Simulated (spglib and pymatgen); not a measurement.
A powder of GdCuSb₂ is tetragonal.

Simulated powder pattern, Cu Kα, λ = 1.54184 Å (kinematic, ideal powder, no thermal factors, no anomalous dispersion; the 18 strongest lines at most, above 1 %, up to 2θ = 90°):

```json
[
 {"2θ (°)": "22.49", "I/Imax (%)": "5.6"},
 {"2θ (°)": "26.75", "I/Imax (%)": "8.4"},
 {"2θ (°)": "27.34", "I/Imax (%)": "17"},
 {"2θ (°)": "30.71", "I/Imax (%)": "12"},
 {"2θ (°)": "34.02", "I/Imax (%)": "23"},
 {"2θ (°)": "34.50", "I/Imax (%)": "100"},
 {"2θ (°)": "35.93", "I/Imax (%)": "9.7"},
 {"2θ (°)": "41.99", "I/Imax (%)": "42"},
 {"2θ (°)": "50.32", "I/Imax (%)": "17"},
 {"2θ (°)": "50.49", "I/Imax (%)": "5.8"},
 {"2θ (°)": "50.84", "I/Imax (%)": "6.0"},
 {"2θ (°)": "55.10", "I/Imax (%)": "11"},
 {"2θ (°)": "56.42", "I/Imax (%)": "10"},
 {"2θ (°)": "60.89", "I/Imax (%)": "14"},
 {"2θ (°)": "63.67", "I/Imax (%)": "6.0"},
 {"2θ (°)": "67.55", "I/Imax (%)": "14"},
 {"2θ (°)": "71.90", "I/Imax (%)": "23"},
 {"2θ (°)": "72.76", "I/Imax (%)": "4.7"}
]
```

### Question
Assign Miller indices and find the cell.

### Answer
Centring P, a = b = 4.3035 Å, c = 9.9984 Å, α = β = γ = 90.00°. Lines: 22.49° (101), 26.75° (003), 27.34° (102), 30.71° (111), 34.02° (103), 34.50° (112), 35.93° (004), 41.99° (200), 50.32° (105), 50.49° (203), 50.84° (212), 55.10° (213), 56.42° (204), 60.89° (220), 63.67° (116), 67.55° (215), 71.90° (312), 72.76° (224). The structure behind the pattern has space group P4/nmm, origin choice 1 (No. 129); the lines alone need not fix it.

Structure: Materials Project mp-20502, relaxed with DFT. Worked out with spglib and pymatgen to 0.01 Å.
